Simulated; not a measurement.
Worked example: self-consistent single point of a sheet of GeF2 (3 atoms in the cell) in the unnamed code

Level of theory: PBE (plane waves, PAW; the unnamed code).

Input:

Input for the unnamed code:
```yaml
crystal:
  lattice:
    - [2.660279, 0.000000, 0.000000]
    - [-1.330139, 2.303869, 0.000000]
    - [0.000000, 0.000000, 16.535122]
  atoms:
    - { symbol: Ge, position_ang: [1.330141, 0.767956, 8.267561] }
    - { symbol: F, position_ang: [-0.000001, 1.535913, 6.999995] }
    - { symbol: F, position_ang: [-0.000001, 1.535913, 9.535127] }
kpoints:
  mp_grid: { grid: [11, 11, 1] }
hamiltonian:
  xc: pbe
  pseudopotentials: { kind: paw }
scf:
  occupations: { method: methfessel_paxton, width: 0.2 }
output:
  forces: true
  eigenvalues: true
  stress: true
```

Log, with long lists cut:

```
WARN the atoms were moved onto the symmetric positions of the space group found under crystal.symmetry.tolerance 1.0e-5 (fractional …
WARN basis.ecutwfc = 420 eV, the default
WARN dft: RAYON_NUM_THREADS=1 ignored (pool sized by the plan → 1); use --threads N
Pseudopotentials: kind: paw
Pseudopotential: Ge, paw, valence charge 14
Pseudopotential: F, paw, valence charge 7
Crystal: 3 atoms, lattice volume = 101.343 Å³
Basis set: ecut = 420 eV, 2029 PW (Γ), exchange–correlation on 36×36×240 points (8 copies of the dense FFT grid, shifted against one another)
Bands: 18, of which v1, the nominal top of the filled ones, is band 14 counted from 1 (13 counted from 0)
Symmetry: 12 space group operations
Space group: P-6m2 (ITA 187), of the structure as read, at distance tolerance 4.7e-5 Å
k-points: 16 of 121 (time reversal used)
Initial density: superposition of atomic densities (neutral atoms: chi_scale 0, normalization atom), corrected by the library's trained network
Initial wavefunctions: pseudopotential atomic-orbital guess
Eigensolver: davidson
Functional: x = pbe(κ = 0.804, μ = 0.2195149727645171), c = pbe(β = 0.06672455060314922)
SCF iter   1: F=—  HF=-5908.325187 eV  |F-HF|=—  |Δ(HF+E_count)|=         —  Δρ=5.98e-3  dr2=4.12e-2  ethr=1.77e-3  ⟨swp⟩=7.5  Hψ=1729  notcnv=0
all-band conjugate gradients solve this SCF's bands
preconditioner: auto → none
SCF iter   2: F=—  HF=-5908.313978 eV  |F-HF|=—  |Δ(HF+E_count)|=   1.12e-2  S|Δr|=    0.00e0  Δρ=2.80e-3  dr2=6.94e-3  ethr=1.47e-4  ⟨swp⟩=2.2  Hψ=584  notcnv=0
SCF iter   3: F=—  HF=-5908.313362 eV  |F-HF|=—  |Δ(HF+E_count)|=   6.16e-4  S|Δr|=    0.00e0  Δρ=1.50e-3  dr2=1.60e-3  ethr=2.48e-5  ⟨swp⟩=3.2  Hψ=586  notcnv=0
SCF iter   4: F=—  HF=-5908.313510 eV  |F-HF|=—  |Δ(HF+E_count)|=   1.49e-4  S|Δr|=    0.00e0  Δρ=3.55e-4  dr2=1.01e-4  ethr=5.72e-6  ⟨swp⟩=3.0  Hψ=600  notcnv=0
SCF iter   5: F=—  HF=-5908.313579 eV  |F-HF|=—  |Δ(HF+E_count)|=   6.86e-5  S|Δr|=    0.00e0  Δρ=6.21e-5  dr2=1.84e-6  ethr=3.60e-7  ⟨swp⟩=2.1  Hψ=406  notcnv=0
SCF iter   6: F=—  HF=-5908.313525 eV  |F-HF|=—  |Δ(HF+E_count)|=   5.37e-5  S|Δr|=    0.00e0  Δρ=2.22e-5  dr2=2.85e-7  ethr=6.57e-9  ⟨swp⟩=2.8  Hψ=599  notcnv=0
iter 7 met the thresholds in force, and the SCF goes on: an eigenvalue changes by 13.15 meV, over its tolerance of 10.00 meV (output.eigenvalues, Limitations)
SCF iter   7: F=-5908.313525 eV  HF=-5908.313525 eV  |F-HF|=1.55e-8  |Δ(HF+E_count)|=   2.64e-7  S|Δr|=    0.00e0  Δρ=7.17e-6  dr2=2.43e-8  ethr=3.57e-10  ⟨swp⟩=11.1  Hψ=1877  notcnv=0
SCF iter   8: F=-5908.313525 eV  HF=-5908.313525 eV  |F-HF|=3.98e-9  |Δ(HF+E_count)|=   5.37e-9  S|Δr|=    0.00e0  Δρ=2.02e-6  dr2=2.13e-9  ethr=8.67e-11  ⟨swp⟩=4.6  Hψ=1420  notcnv=0
WARN: on these k-points the computed levels leave a gap of 0.7116 eV at the electron count, 3.6 widths of the methfessel_paxton smearing (0.2000 eV) …
SCF 1 converged in 8 iterations: F = -5908.313525 eV  dr2 = 2.13e-9
SCF converged after 8 iterations
Stability not checked (fill_not_monotonic)
an eigenvalue changed by more than its tolerance at an iteration that met the thresholds in force, so the SCF went on 1 time …
Free energy (F): -5908.313525 eV
Harris-Foulkes:  -5908.313525 eV  (|F-HF|=3.98e-9)
Internal energy: -5908.315124 eV  (E = F + TS)
E sigma→0 (E₀):  -5908.313925 eV
Entropy (-TS):   0.001599 eV (0.533 meV/atom)
Fermi energy:    0.057816 eV
Step filling:    the computed levels leave a gap of 0.7116 eV = 3.6 smearing widths
--- Per-component energies (eV) ---
  E_band       = -471.223526
  E_kinetic    = 536.703582
  E_local      = -22975.714059  (includes V_loc(G=0)·N_el)
  E_nonlocal   = 565.776183
  E_hartree    = 11057.558531
  E_xc         = -238.654241
  E_vxc        = -273.833650  (∫ρ·V_xc dr)
  E_paw        = -2418.502761  (= ΣΔE_a)
  E_vpaw       = -439.272508  (= ΣTr[D̂ρ^β])
  E_aug_tail   = 0.004522  (compensation charges beyond the density's cutoff)
  E_ewald      = 7564.513118
  E_smearing   = 0.001599  (= −TS)
  E_closure    = -0.000000  (closes the sum)
  Σ components = -5908.313525   (vs F -5908.313525, Δ=0.00e0)
--- Forces (eV/Å), atoms counted from 1 ---
  atom   1  Ge    -0.00000000     0.00000000     0.00000000
  atom   2  F      0.00000000    -0.00000000    -5.34482868
  atom   3  F     -0.00000000    -0.00000000     5.34482868
  max |Σ_I F_I| component: 2.78e-16 eV/Å
--- Stress (GPa, compression-positive) ---
       18.966733       0.000000      -0.000000
        0.000000      18.966733      -0.000000
       -0.000000      -0.000000      21.420731
  P = ⅓ Tr σ = 19.7847 GPa (197.847 kbar)
  The stress holds the Pulay correction. Without it, at fixed plane waves, as pw.x and ABINIT print it: P = 19.5570 GPa
--- Band table (eV; the first three rows and the last of 16) ---
  k-point 0: bands = ["-27.5622", "-26.6063", "-26.3393", "-26.2688", "-26.2688", "-26.1505", "-26.1505", "-12.6737", "-7.4155", "-6.3844", "-6.3844", "-6.0630", "-6.0630", "-3.4252", "2.7206", "4.4526", "4.9757", "5.6080"]
  k-point 1: bands = ["-27.5041", "-26.7309", "-26.3266", "-26.2488", "-26.2460", "-26.1543", "-25.9695", "-12.5990", "-7.3664", "-6.8553", "-6.4707", "-6.4081", "-6.1048", "-3.0647", "3.1493", "4.6635", "5.2061", "5.8177"]
  k-point 2: bands = ["-27.3647", "-26.9113", "-26.2969", "-26.1946", "-26.1643", "-26.1552", "-25.6334", "-12.3997", "-7.8067", "-7.4651", "-6.9897", "-6.6979", "-6.2150", "-2.4104", "4.2044", "5.2335", "5.8745", "6.1818"]
  k-point 15: bands = ["-27.1794", "-27.0561", "-26.2713", "-26.1673", "-26.1315", "-25.3121", "-24.6439", "-11.1540", "-9.7867", "-9.0183", "-8.9450", "-7.8146", "-6.4047", "-0.2806", "0.4310", "5.1258", "7.9732", "11.9064"]
```

The run converged in 8 iterations.

The starting cell was generated: these elements placed on a structure prototype, without a prior relaxation; it need not be a known phase or ordering of this composition. Forces in this geometry exceed 1 eV/Å.
